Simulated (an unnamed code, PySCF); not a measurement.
Molecule: C$_{3}$H$_{2}$F$_{2}$O (charge 0, singlet). SMILES: FC1=C(F)OC1
Coordinates optimised at B3LYP-D3(BJ)/def2-TZVP (unnamed code):
```
C
F 1 1.3264
C 1 1.3269 2 138.06
F 3 1.3046 1 140.80 2 0.00
O 3 1.3760 4 120.36 1 180.00
C 5 1.4904 3 86.66 4 180.00
H 6 1.0881 5 109.59 3 -118.09
H 6 1.0881 7 112.43 5 122.14
```
Charge 0, spin multiplicity 1.


Quantity: enthalpy of formation at 298 K (from the atomisation energy, B3LYP-D3(BJ)/def2-TZVP harmonic zero-point and thermal terms from the unnamed code, and the atoms' enthalpies of formation in the G2/97 table; no spin-orbit terms, and no core term in the frozen-core levels), in kcal/mol. Valence correlation only, unless marked. UHF or UKS for open shells. Spin-orbit coupling is left out. No relativistic terms. The coupled-cluster limit lacks core correlation, which all-electron functionals hold. Basis-set limits of correlation are two-point, X^-3; Hartree-Fock from the larger set. [CCSD(T)-MP2]/basis is that difference in the basis named.

```tsv
level	program	enthalpy of formation at 298 K (kcal/mol)
HF/aug-cc-pVQZ	unnamed code	202.7
HF-D4/def2-TZVPD	PySCF + dftd4	191.6
revPBE-D4/def2-TZVPD	unnamed code + dftd4	-88.1
PBE0/6-31G*	unnamed code	-87.7
PBE0/def2-SVP	unnamed code	-98.3
PBE0/def2-TZVP	unnamed code	-83.5
PBE0/def2-QZVPP	unnamed code	-84.2
```

Question: What does RI-MP2/CBS(aug-cc-pVTZ,aug-cc-pVQZ)+[CCSD(T)-MP2]/aug-cc-pVTZ (unnamed code) give?

Answer: -72.3 kcal/mol
